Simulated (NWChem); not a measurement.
Species: C₂H₄F₂OSi; SMILES F[Si]1(COC1)F

```xyz
10

F      0.0000     1.2819     1.4085
Si     0.0000     0.0000     0.4289
F      0.0000    -1.2819     1.4085
C     -1.1534     0.0000    -1.0473
O      0.0000     0.0000    -1.9025
C      1.1534     0.0000    -1.0473
H     -1.7791    -0.8954    -1.2076
H     -1.7791     0.8954    -1.2076
H      1.7791     0.8954    -1.2076
H      1.7791    -0.8954    -1.2076
```
Atoms are numbered in this order, from 1.

Program: NWChem. Structure relaxed at the PBE0/def2-SVP level. Level: PBE0/def2-SVP with SMD (1 M gas to 1 M solution), gas-phase geometry. Reactions with the solvent are ignored.

```json
[
 {"solvent": "water", "dielectric constant": "78.4", "solvation free energy (kcal/mol)": "-2.6", "cavity-dispersion-structure term (kcal/mol)": "3.7", "dipole in solution (D)": "0.24"},
 {"solvent": "chlorobenzene", "dielectric constant": "5.70", "solvation free energy (kcal/mol)": "-3.5", "cavity-dispersion-structure term (kcal/mol)": "0.1", "dipole in solution (D)": "0.43"},
 {"solvent": "acetone", "dielectric constant": "20.5", "solvation free energy (kcal/mol)": "-4.3", "cavity-dispersion-structure term (kcal/mol)": "0.1", "dipole in solution (D)": "0.44"},
 {"solvent": "toluene", "dielectric constant": "2.37", "solvation free energy (kcal/mol)": "-2.7", "cavity-dispersion-structure term (kcal/mol)": "-0.2", "dipole in solution (D)": "0.40"}
]
```
